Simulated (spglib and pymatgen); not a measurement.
Simulated powder pattern, Fe Kα, λ = 1.93735 Å (kinematic, ideal powder, no thermal factors, no anomalous dispersion; the 14 strongest lines at most, above 1 %, up to 2θ = 90°):

```json
[
 {"2θ (°)": "34.02", "I/Imax (%)": "96"},
 {"2θ (°)": "34.12", "I/Imax (%)": "35"},
 {"2θ (°)": "34.96", "I/Imax (%)": "27"},
 {"2θ (°)": "36.44", "I/Imax (%)": "100"},
 {"2θ (°)": "39.07", "I/Imax (%)": "44"},
 {"2θ (°)": "41.49", "I/Imax (%)": "20"},
 {"2θ (°)": "41.89", "I/Imax (%)": "27"},
 {"2θ (°)": "42.16", "I/Imax (%)": "19"},
 {"2θ (°)": "58.83", "I/Imax (%)": "20"},
 {"2θ (°)": "59.69", "I/Imax (%)": "17"},
 {"2θ (°)": "62.38", "I/Imax (%)": "19"},
 {"2θ (°)": "64.44", "I/Imax (%)": "15"},
 {"2θ (°)": "69.13", "I/Imax (%)": "18"},
 {"2θ (°)": "70.55", "I/Imax (%)": "20"}
]
```

Question: Which structure gives this pattern?
A. LiDy(WO4)2, P2/c (No. 13), a = 5.1063 Å, b = 5.9066 Å, c = 10.9837 Å, α = γ = 90.00°, β = 113.04°
B. CsNbWO6, Imma (No. 74), a = 7.4318 Å, b = 7.4979 Å, c = 10.5810 Å, α = β = γ = 90.00°
C. DyTl(WO4)2, C2/c (No. 15), a = 10.9363 Å, b = 10.6759 Å, c = 7.4669 Å, α = γ = 90.00°, β = 130.20°
D. CsDy(WO4)2, C2/c (No. 15), a = 10.9981 Å, b = 10.7717 Å, c = 7.5880 Å, α = γ = 90.00°, β = 130.21°

Answer: D, CsDy(WO4)2, C2/c (No. 15), a = 10.9981 Å, b = 10.7717 Å, c = 7.5880 Å, α = γ = 90.00°, β = 130.21°

Other candidates: DyTl(WO4)2, DFT-relaxed, Materials Project mp-1212931; CsNbWO6, DFT-relaxed, Materials Project mp-1225952; LiDy(WO4)2, DFT-relaxed, Materials Project mp-1192153.

Coordinates from mp-1213681 of the Materials Project (computed, not measured). Worked out with spglib and pymatgen to 0.01 Å.
